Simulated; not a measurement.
# zigzag graphene nanoribbon (N = 3, H/H2 edges): bands by functional and under strain, part 4 of 4

What gap, if any, does the zigzag graphene nanoribbon (N = 3, H/H2 edges) have, and how does it change with the functional and under strain?

DFT PBE, plane waves, PAW; relaxation of a wire's period (the session's first sound run).

So far, band gap (eV): step 3 (the wire at its relaxed period, PBE) 0.667; step 5 (another level of theory, level PBEsol, cutoff 420 eV, PBEsol PBE) 0.539; step 6 (another level of theory, level r2SCAN, cutoff 500 eV, r2SCAN PBE) 1.51; step 9 (At a strained period, period over the relaxed period 1.06, k-mesh 1×1×23, PBE) 0.558; step 10 (strain along the wire, period over the relaxed period 1.03, k-mesh 1×1×24, PBE) 0.608.

### Step 11. The same system on other settings

This step: DFT LDA, plane waves, PAW; bands of a perfect wire at the PBE geometry; changed: scf.mixing.algorithm = "anderson", scf.mixing.beta = 0.5, scf.eigensolver.kind = "davidson", basis.precision = "f64".

The atoms of the band run (LDA) are kept and the input is varied, to see whether the result depends on it.

Input file input.yaml:

```yaml
crystal:
  lattice:
    - [13.7, 0.0, 0.0]
    - [0.0, 8.76, 0.0]
    - [0.0, 0.0, 2.495784376]
  atoms:
    - { symbol: H, position: [0.253030317, 0.5, 0.0] }
    - { symbol: C, position: [0.332749267, 0.5, 0.0], spin: 0.08 }
    - { symbol: C, position: [0.539580954, 0.5, 0.0] }
    - { symbol: C, position: [0.640907918, 0.5, 0.0], spin: 0.15 }
    - { symbol: C, position: [0.382524967, 0.5, 0.5] }
    - { symbol: C, position: [0.486863589, 0.5, 0.5], spin: 0.12 }
    - { symbol: C, position: [0.698800644, 0.5, 0.5] }
    - { symbol: H, position: [0.749924456, 0.599127866, 0.5] }
    - { symbol: H, position: [0.749924456, 0.400872134, 0.5] }
magnetization:
  spin_polarized: true
kpoints:
  mp_grid: { grid: [1, 1, 25] }
  band_path: { path: ["Γ", Z], npoints: 50 }
scf:
  occupations: { method: fermi_dirac, width: 0.05 }
  mixing: { algorithm: anderson, beta: 0.5 }
  eigensolver: { kind: davidson }
hamiltonian:
  xc: lda
basis:
  precision: f64
```

Started as:

```
> dft run input.yaml --threads 8 --pin off --max-ram 16384MiB --backend cpu --events-out ev --progress --plain --runs-dir out
```

Numbers of over 12 decimals in the logs are rounded to 6 here.

Log:

```text
[...]
Crystal: 9 atoms, lattice volume = 299.524 Å³
Basis set: ecut = 420 eV, 5845 PW (Γ)
Bands: 23, of which v1, the nominal top of the filled ones, is band 14 counted from 1 (13 counted from 0)
Symmetry: 4 space group operations
[...]
k-points: 13 of 25
[...]
Starting moments: Σ|m| = 0.35 μB on 3 of 9 sites
[...]
SCF iter   8: F=—  HF=-1503.419605 eV  |F-HF|=—  |Δ(HF+E_count)|=   7.23e-4  Δρ=5.03e-4 (↑5.03e-4 ↓4.34e-4)  dr2=3.22e-4  dr2_m=5.41e-4  M=0.983 μB ∫|m|=1.184 μB  β_m=2.00  ethr=1.34e-6  ⟨swp⟩=3.6  Hψ=2577  notcnv=0  defer=5  κ⁻¹=1.7e-2(r=2)
eigensolver tolerance schedule: the retry pair's looser diagonalisation over-reported the residual by 0.12 of it (diagonalisation noise at 0.13 of the residual, at the tolerance the schedule requests for it); recorded, not acted on — ethr = c·dr2/N_el stays at c = 1.0e-1
SCF iter   9: F=—  HF=-1503.420558 eV  |F-HF|=—  |Δ(HF+E_count)|=   9.53e-4  Δρ=1.93e-4 (↑1.84e-4 ↓1.93e-4)  dr2=1.09e-4  dr2_m=7.49e-5  M=0.986 μB ∫|m|=1.198 μB  β_m=2.00  ethr=1.19e-6  ⟨swp⟩=3.7  Hψ=1558  notcnv=0  defer=5  κ⁻¹=5.2e-3(r=3)
[...]
SCF iter  17: F=-1503.420920 eV  HF=-1503.420920 eV  |F-HF|=6.39e-10  |Δ(HF+E_count)|=   6.20e-9  Δρ=1.56e-7 (↑1.56e-7 ↓1.45e-7)  dr2=2.90e-11  dr2_m=5.03e-11  M=0.984 μB ∫|m|=1.196 μB  ethr=1.13e-12  ⟨swp⟩=3.1  Hψ=1239  notcnv=0  defer=2
SCF 1 converged in 17 iterations: F = -1503.420920 eV  dr2 = 2.90e-11
[...]
the search or the solves at the SCF's close seem to have found levels that the self-consistency loop had missed (the run counts 5). By its estimate they hold under 1e-12 electrons; where the run keeps them, the occupations were computed again with them
[...]
SCF converged after 17 iterations
an eigenvalue changed by more than its tolerance at an iteration that met the thresholds in force, so the SCF went on 1 time: the last check found none over its tolerance
Magnetization: 0.9844 μB (13.9922 up, 13.0078 down)
Absolute magnetization: 1.1961 μB (∫|ρ↑−ρ↓|, with the PAW one-centre terms)
[...]
Per-site moments (μB) at R_I (Å): [(-0.00192944, 0.450512), (0.073649, 0.450512), (-0.026274, 0.572624), (0.138519, 0.572624), (-0.027073, 0.586600), (0.106996, 0.589644), (-0.00731514, 0.460193), (0.024726, 0.460193), (0.024726, 0.460193)]
Free energy (F): -1503.420920 eV
[...]
Internal energy: -1503.417118 eV  (E = F + TS)
E sigma→0 (E₀):  -1503.419019 eV
Entropy (-TS):   -0.003802 eV (-0.422 meV/atom)
Fermi energy:    -1.680320 eV
[...]
--- Band table (eV; the first three rows and the last of 26) ---
  k-point 0 ↑: bands = [... 10 lower, -6.1390, -5.6039, -5.0935, -2.0343, 0.7062, 1.5630, 1.7658, 1.8665, ... 5 higher]
  k-point 1 ↑: bands = [... 10 lower, -6.1093, -5.6276, -5.2135, -2.0229, 0.7384, 1.5968, 1.8010, 1.8826, ... 5 higher]
  k-point 2 ↑: bands = [... 10 lower, -6.0206, -5.7083, -5.5475, -1.9909, 0.8347, 1.6978, 1.9064, 1.9257, ... 5 higher]
  k-point 12 ↓: bands = [... 10 lower, -7.2170, -4.3831, -3.9753, -1.5313, 0.5024, 0.9222, 4.4410, 5.3016, ... 5 higher]
```

Elapsed: 19 s, on 8 threads of AMD EPYC 7R43, shared host; peak memory 0.78 GiB.

Numbers from this step:

```
energy at zero smearing : -1503.4190 eV
total moment            : 0.9844 μB
absolute moment         : 1.196 μB
band gap                : 0.315 eV
```

It took 19 s against 16 s for the run it varies.

The total moment, absolute moment and band gap stay within 0.2 % plus 0.001 of the run it varies.

### Step 12. A repeat with changed settings

This step: DFT LDA, plane waves, PAW; bands of a perfect wire at the PBE geometry; changed: total_charge = 10, scf.max_iter = 50.

The input of the band run (LDA) is made doubtful on purpose.

Edit input.yaml of step 11 so:

```diff
@@ -22,7 +22,5 @@
   occupations: { method: fermi_dirac, width: 0.05 }
-  mixing: { algorithm: anderson, beta: 0.5 }
-  eigensolver: { kind: davidson }
+  max_iter: 50
 hamiltonian:
   xc: lda
-basis:
-  precision: f64
+total_charge: 10
```

Log:

```text
[...]
Crystal: 9 atoms, lattice volume = 299.524 Å³
Basis set: ecut = 420 eV, 5845 PW (Γ)
Bands: 18, of which v1, the nominal top of the filled ones, is band 9 counted from 1 (8 counted from 0)
Symmetry: 4 space group operations
[...]
k-points: 13 of 25
[...]
Starting moments: Σ|m| = 0.35 μB on 3 of 9 sites
[...]
SCF iter   1: F=—  HF=-1343.545854 eV  |F-HF|=—  |Δ(HF+E_count)|=         —  Δρ=9.20e-2 (↑9.07e-2 ↓9.20e-2)  dr2=3.16e2  dr2_m=1.08e-2  M=0.036 μB ∫|m|=0.063 μB  β_m=0.30  ethr=3.10e-3  ⟨swp⟩=19.2  Hψ=7525  notcnv=0  defer=26
[...]
SCF iter  27: F=-1235.164794 eV  HF=-1235.164794 eV  |F-HF|=4.25e-11  |Δ(HF+E_count)|=   5.60e-9  Δρ=7.79e-8 (↑7.79e-8 ↓5.89e-8)  dr2=5.70e-11  dr2_m=7.26e-12  M=0.504 μB ∫|m|=0.589 μB  ethr=5.64e-12  ⟨swp⟩=2.0  Hψ=1722  notcnv=0
SCF 1 converged in 27 iterations: F = -1235.164794 eV  dr2 = 5.70e-11
[...]
SCF converged after 27 iterations
[...]
Magnetization: 0.5044 μB (8.7522 up, 8.2478 down)
Absolute magnetization: 0.5892 μB (∫|ρ↑−ρ↓|, with the PAW one-centre terms)
[...]
Per-site moments (μB) at R_I (Å): [(0.000221681, 0.450512), (-0.000204355, 0.450512), (-0.00813891, 0.572624), (0.020654, 0.572624), (-0.00319134, 0.586600), (-0.00397057, 0.589644), (0.126251, 0.460193), (0.036090, 0.460193), (0.036090, 0.460193)]
Free energy (F): -1235.164794 eV
[...]
Internal energy: -1235.152066 eV  (E = F + TS)
E sigma→0 (E₀):  -1235.158430 eV
Entropy (-TS):   -0.012728 eV (-1.414 meV/atom)
Fermi energy:    -53.302873 eV
[...]
--- Band table (eV; the first three rows and the last of 26) ---
  k-point 0 ↑: bands = [... 5 lower, -56.2583, -55.0569, -53.9336, -53.6184, -52.5055, -52.4033, -50.8768, -50.3004, ... 5 higher]
  k-point 1 ↑: bands = [... 5 lower, -56.3499, -55.1433, -53.9072, -53.7162, -52.4799, -52.4168, -50.8929, -50.2746, ... 5 higher]
  k-point 2 ↑: bands = [... 5 lower, -56.5991, -55.3813, -53.9956, -53.8275, -52.4595, -52.4033, -50.9427, -50.1974, ... 5 higher]
  k-point 12 ↓: bands = [... 5 lower, -59.9286, -57.4764, -57.1516, -52.0414, -51.9619, -50.1138, -49.7483, -49.4201, ... 5 higher]
```

The job ended after 24 s (8 threads; peak memory 0.74 GiB).

Residual by cycle:

cycle, log10 residual and a bar from the least value:
```
        1        2.5 ##############################
        3        1.6 ############################
        6        0.9 ##########################
        8       -0.3 #######################
       10       -2.8 ##################
       13       -2.6 ##################
       15       -1.4 #####################
       18       -5.4 ############
       20       -6.7 ########
       22       -8.3 #####
       25       -9.0 ###
       27      -10.2
```

The run finished. A setting was moved off its sound value on purpose, so it serves as a test and not as the result.

The fault put into the input: a charge that the system can't hold (total_charge = 10).

### Step 13. Outcome

```
cell length, PBE           : 2.496 Å
conductance, PBE           : 3.6e-6 G₀
gap, PBE                   : 0.667 eV
absolute moment, PBE       : 1.35 μB
gap, LDA                   : 0.315 eV
absolute moment, LDA       : 1.20 μB
gap, PBEsol                : 0.539 eV
absolute moment, PBEsol    : 1.31 μB
gap, r2SCAN                : 1.51 eV
absolute moment, r2SCAN    : 1.74 μB
gap, period scaled by 1.06 : 0.558 eV
gap, period scaled by 1.03 : 0.608 eV
```

**Reading.** Under PBE the cell's length is 2.50 Å, the absolute moment is 1.35 μB a cell, and a gap of 0.67 eV makes it a semiconductor. At the relaxed period the wire is gapped under every functional, from 0.32 eV (LDA) to 1.51 eV (r2SCAN). Weak screening in one dimension makes quasiparticle gaps larger than the semilocal gaps, as a rule. Strain matters: under PBE the gap goes from 0.67 eV to 0.608 eV at 1.03 times the period and 0.558 eV at 1.06 times the period. Transport is coherent and elastic here: the atoms are frozen, so scattering by vibrations plays no part. Where the gap is under about 0.35 eV, the smearing of 0.05 eV partly fills the band edges in the SCF. No search over magnetic orders was made; another may lie lower.

[Logs are printed without paths, hosts, clocks, repeated set-up lines and the standing remarks that a program may print on its own settings, such as how far it seeks lower states.]

[Hosts, paths, dates, database ids (printed as entryN), source tags and the programs' standing remarks are cut or masked in the printed files.]
